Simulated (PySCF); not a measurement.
Input file for PySCF: R-HF/3-21G on C3H6O2 (SMILES CCC(=O)O).

```python
from pyscf import gto, scf, dft, mp
from pyscf.data.elements import chemcore

mol = gto.M(
    atom='''
    C    -1.38204983    0.54902660    0.11136151
    C    -0.29346310   -0.50409357   -0.02907932
    C     1.09238963    0.04169136    0.19984740
    O     1.37159292    1.18058299    0.46829417
    O     2.03463700   -0.92400777    0.06657766
    H    -2.36256776    0.10501123   -0.06314197
    H    -1.23773493    1.35847436   -0.60381786
    H    -1.37487811    0.98831414    1.10860337
    H    -0.43879042   -1.32904410    0.67387554
    H    -0.30304680   -0.96265446   -1.02176645
    H     2.89391139   -0.50330080    0.22629054
    ''',
    basis='3-21g',
    charge=0, spin=0, verbose=3, max_memory=1800)
mf = scf.RHF(mol)
mf.conv_tol = 1e-8
mf.max_cycle = 100
mf.kernel()
if not mf.converged:
    mf = mf.newton().run(mf.mo_coeff, mf.mo_occ)
```

The log:

```
converged SCF energy = -265.355564525929
```

Self-consistency was reached.

Cost: around 0.21 core-seconds (rough).
